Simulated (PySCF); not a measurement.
Gas-phase reaction: i-Si₄H₁₀ + 2 Si(CH₃)₄ → 3 Si₂H₆ + 4 C₂H₄

Method: PySCF energies plus ideal-gas RRHO corrections (1 bar). † marks an energy on the PBE0/def2-TZVP geometry and frequencies. CCSD(T) freezes the core. All species are closed-shell singlets. CCSD(T) isn't extrapolated to the basis-set limit.

r2SCAN/def2-TZVP† gives ΔH°(298 K) = 754 kJ.

What do M06-2X/def2-TZVP†, CCSD(T)/def2-SVP†, LDA/def2-TZVP† give?

M06-2X/def2-TZVP†: 737 kJ; CCSD(T)/def2-SVP†: 643 kJ; LDA/def2-TZVP†: 863 kJ. For scale, ΔH°(298 K) is 754 kJ at this level, 739 kJ at ωB97M-V/def2-TZVP†, and runs from 549 to 863 kJ over the 17 levels computed.
